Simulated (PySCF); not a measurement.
Gas-phase reaction: (CH3)2Si + 4 C5H8 (cyclic) = ethylsilane + 5 C4H6 (butadiene)

Computed with PySCF and rigid-rotor harmonic-oscillator thermochemistry at 1 bar. † marks an energy on the PBE0/def2-TZVP geometry and frequencies; other levels use their own. MP2 and CCSD(T) freeze the core. 6-31G* has spherical d functions here. All species are closed-shell singlets. B3LYP is the form with VWN-RPA correlation. No R ln 2 is added for the mirror-image form of (CH3)2Si. (CH3)2Si: computed as isolated molecules; such fragments, hydroxides, amides, oligomers or adducts are transient or little studied in the gas. MP2 isn't extrapolated to the basis-set limit; its ΔH°(298 K) is 307.0 kJ in def2-SVP and 286.3 kJ in def2-TZVPP. CCSD(T) isn't extrapolated to the basis-set limit. The harmonic model lacks anharmonicity and excited electronic states, which grow with temperature; levels with a mode under 35 cm⁻¹ are left out. Internal rotation in (CH3)2Si, ethylsilane, C4H6 (butadiene) is treated as a harmonic vibration of one conformer, which makes the entropy rough.

ΔH° and ΔS° at 298 K: B3LYP/6-31G* 215 kJ, 219 J/K; B3LYP/def2-TZVP† 128 kJ, 225 J/K; CCSD(T)/def2-SVP† 252 kJ, 225 J/K; HF/def2-TZVP† 134 kJ, 225 J/K; M06-2X/def2-TZVP† 249 kJ, 225 J/K; MP2/def2-TZVPP† 286 kJ, 225 J/K.

**Question.** With the heat capacities included, give log10 K (1 bar) at 500, 1200, 1600, 1800, 2500 K from B3LYP/6-31G*, B3LYP/def2-TZVP†, CCSD(T)/def2-SVP†, HF/def2-TZVP†, M06-2X/def2-TZVP†, MP2/def2-TZVPP†.

**Answer.** 
```csv
T (K),B3LYP/6-31G*,B3LYP/def2-TZVP†,CCSD(T)/def2-SVP†,HF/def2-TZVP†,M06-2X/def2-TZVP†,MP2/def2-TZVPP†
500,-10.7,-1.3,-14.3,-1.9,-14.0,-17.9
1200,3.2,7.3,1.9,7.0,2.0,0.4
1600,5.7,8.8,4.7,8.6,4.8,3.6
1800,6.5,9.3,5.7,9.1,5.8,4.7
2500,8.3,10.4,7.8,10.2,7.8,7.0
```
